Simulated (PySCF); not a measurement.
Zero-point energy (kcal/mol) of eight silicon and germanium compounds: PBE-D3(BJ) beside PBE0-D3(BJ), computed with PySCF for isolated molecules in the bases named; differences from unrounded values. The eight are the first of their class met in an unordered collection, after screening for sound electronic states; none was chosen by its value. Each level has its own optimised geometry.

```
molecule                                              basis  PBE0-D3(BJ)  PBE-D3(BJ)  difference
-------------------------------------------------  --------  -----------  ----------  ----------
F₂H₄O₃Si₂, SMILES O[Si](O)(O)[SiH](F)F             def2-SVP        36.97       35.59       -1.38
Ge(F)3(OH) (F3GeHO), SMILES [F][Ge]([F])([F])[OH]  def2-SVP        13.15       12.55       -0.59
C₃H₆N₂Si, SMILES CC1=NC=N[SiH2]1                   def2-SVP        54.64       52.53       -2.11
CH7Cl2NSi2, SMILES CN[Si@H](Cl)[SiH2]Cl            def2-SVP        53.32       51.49       -1.83
Si(H)3(NHiPr) (C3H11NSi), SMILES CC(N[SiH3])C      def2-SVP        85.30       82.53       -2.77
Si(H)2(Me)(NCO) (C₂H₅NOSi), SMILES C[SiH2]N=C=O    def2-SVP        42.72       41.26       -1.46
C₃H₇FOSi, SMILES C[SiH2][C@@H](F)C=O               def2-SVP        58.07       55.97       -2.10
CH8O3Si2, SMILES CO[Si@@H](O)[SiH2]O               def2-SVP        61.79       59.56       -2.23
```

PBE-D3(BJ) lies below PBE0-D3(BJ) in 8 and above it in 0 of the eight; the mean signed difference is -1.81 and the largest -2.77 kcal/mol.
